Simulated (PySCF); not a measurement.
Gas-phase reaction: I2 + 2 HO2 → 2 HOI + O2

Energies from PySCF, thermal terms from the rigid-rotor harmonic-oscillator model, ideal gas at 1 bar. † marks an energy on the PBE0/def2-TZVP geometry and frequencies; other levels use their own. MP2 freezes the core. Open shells (unrestricted): HO2 (multiplicity 2), O2 (multiplicity 3); the rest are closed-shell singlets. I: scalar-relativistic def2 core potential, no spin-orbit coupling. MP2 isn't extrapolated to the basis-set limit; its ΔH°(298 K) is -229.9 kJ in def2-SVP and -264.8 kJ in def2-TZVPP. The harmonic model lacks anharmonicity and excited electronic states, which grow with temperature; levels with a mode under 35 cm⁻¹ are left out.

```json
[
 {"level": "MP2/def2-SVP†", "ΔE electronic, kJ": "-229", "ΔH°(298 K), kJ": "-230", "ΔS°(298 K), J/K": "-3", "ΔG°(2500 K), kJ": "-227"},
 {"level": "PBE/def2-SVP", "ΔE electronic, kJ": "-158", "ΔH°(298 K), kJ": "-158", "ΔS°(298 K), J/K": "-2", "ΔG°(2500 K), kJ": "-158"},
 {"level": "PBE/def2-TZVP†", "ΔE electronic, kJ": "-183", "ΔH°(298 K), kJ": "-184", "ΔS°(298 K), J/K": "-3", "ΔG°(2500 K), kJ": "-181"},
 {"level": "PBE0/def2-QZVP†", "ΔE electronic, kJ": "-182", "ΔH°(298 K), kJ": "-183", "ΔS°(298 K), J/K": "-3", "ΔG°(2500 K), kJ": "-180"},
 {"level": "ωB97M-V/def2-TZVP†", "ΔE electronic, kJ": "-190", "ΔH°(298 K), kJ": "-191", "ΔS°(298 K), J/K": "-3", "ΔG°(2500 K), kJ": "-188"}
]
```
ΔH° is lowest at MP2/def2-SVP† and highest at PBE/def2-SVP. No reference value is set beside these.
